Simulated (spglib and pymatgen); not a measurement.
# LuCd: a form to analyse

This cell was written in a non-standard basis with a shifted origin.

```
LuCd
1.0
   -3.13048     2.47344     3.25512
    0.91517    -5.02807     0.62817
   -0.14128     0.42570     3.61326
Cd Lu
1 1
Direct
  0.08550   0.16333   0.63460
  0.08550   0.66333   0.13460
```

Problem. What is the symmetry of this crystal? Give space group, standard cell and sites.

Solution. Cubic, point group m-3m, Pearson symbol cP2, CsCl type structure; the primitive cell holds 2 atoms. Sites, in one of the equivalent choices of origin:

Space group Pm-3m (No. 221); a = 3.6410 Å, b = 3.6410 Å, c = 3.6410 Å, α = 90.00°, β = 90.00°, γ = 90.00°

```json
[
 {"atom": "Lu", "site": "1b", "symmetry": "m-3m", "x": "0.5000", "y": "0.5000", "z": "0.5000"},
 {"atom": "Cd", "site": "1a", "symmetry": "m-3m", "x": "0.0000", "y": "0.0000", "z": "0.0000"}
]
```

Structure: Materials Project mp-2217, relaxed with DFT. (spglib and pymatgen; tolerance 0.01 Å.)
